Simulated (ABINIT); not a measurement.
Planning a run of ABINIT 10.8.3 on BN (Qingsongite). The input:

```
acell 3*1.0 Angstrom
rprim 
  -0.000000000000 1.807500000000 1.807500000000
  1.807500000000 0.000000000000 1.807500000000
  1.807500000000 1.807500000000 -0.000000000000
ntypat 2
znucl 5 7
natom 2
typat 1 2
xred 
  0.000000000000 0.000000000000 0.000000000000
  0.250000000000 0.250000000000 0.250000000000
pp_dirpath "pseudos"
pseudos "B.upf, N.upf"
ecut 36
ngkpt 6 6 6
nshiftk 1
shiftk 0 0 0
kptopt 1
chksymbreak 0
istwfk *1
occopt 1
irdwfk 1
optdriver 4
nband 48
gwcalctyp 28
ecutsigx 36
symsigma 0
nkptgw 16
kptgw 
  0.0000000000 0.0000000000 0.0000000000
  0.1666666667 0.0000000000 0.0000000000
  0.3333333333 0.0000000000 0.0000000000
  0.5000000000 0.0000000000 0.0000000000
  0.1666666667 0.1666666667 0.0000000000
  0.3333333333 0.1666666667 0.0000000000
  0.5000000000 0.1666666667 0.0000000000
  -0.3333333333 0.1666666667 0.0000000000
  -0.1666666667 0.1666666667 0.0000000000
  0.3333333333 0.3333333333 0.0000000000
  0.5000000000 0.3333333333 0.0000000000
  -0.3333333333 0.3333333333 0.0000000000
  0.5000000000 0.5000000000 0.0000000000
  0.5000000000 0.3333333333 0.1666666667
  -0.3333333333 0.3333333333 0.1666666667
  -0.3333333333 0.5000000000 0.1666666667
bdgw 
  1 14
  1 14
  1 14
  1 14
  1 14
  1 14
  1 14
  1 14
  1 14
  1 14
  1 14
  1 14
  1 14
  1 14
  1 14
  1 14
ecuteps 9.7
irdscr 1
ppmodel 1
rhoqpmix 0.3
indata_prefix "in"
outdata_prefix "out"
tmpdata_prefix "tmp"
```

```sh
OMP_NUM_THREADS=1 mpirun -n 4 abinit run.abi > log
```

Question: Estimate wall time and host memory on 4 MPI ranks of Arm Neoverse N1, shared host.

It took 4.1 min; on shared hardware allow 2 min to 8.1 min. Peak host memory was 0.67 GiB.

[Paths, hosts, dates, memory and timing lines, banners, echoed tables and standing remarks are left out of the program output.]

[Logs are printed without paths, hosts, clocks, repeated set-up lines and the standing remarks that a program may print on its own settings, such as how far it seeks lower states.]

[Runs of the session that timed out or met a known fault of the program may be left out.]

[Hosts, paths, dates, database ids (printed as entryN), source tags and the programs' standing remarks are cut or masked in the printed files.]

[G0W0 gaps are taken among the corrected bands and points alone; a level outside them can change the order at an edge.]

[Where the unnamed code stands beside ABINIT at settings called matched, ABINIT's density can come from a denser mesh and the files from another edition; pairs whose starting gaps differed by over 0.03 eV were left out, so agreement reads better than it is.]
